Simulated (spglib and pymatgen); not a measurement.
Space group P-6m2 (No. 187); a = b = 4.107 Å, c = 3.879 Å, α = β = 90.00°, γ = 120.00°

| atom | site | symmetry | x | y | z |
|---|---|---|---|---|---|
| Dy | 1a | -6m2 | 0.0000 | 0.0000 | 0.0000 |
| P | 1f | -6m2 | 0.6667 | 0.3333 | 0.5000 |
| Pt | 1d | -6m2 | 0.3333 | 0.6667 | 0.5000 |

Problem. Decompose the zone-centre vibrations into irreducible representations and say which are IR or Raman active.

Solution. Point group -6m2, 3 atoms in the primitive cell, 9 modes. Γ = 3E' + 3A2''. Acoustic: E' + A2''. IR active: 2E' + 2A2''. Raman active: 2E'. Silent: none. (Labels as in phonopy's character tables, standard setting.)

Coordinates from mp-16326 of the Materials Project (computed, not measured). (spglib and pymatgen; tolerance 0.01 Å.)
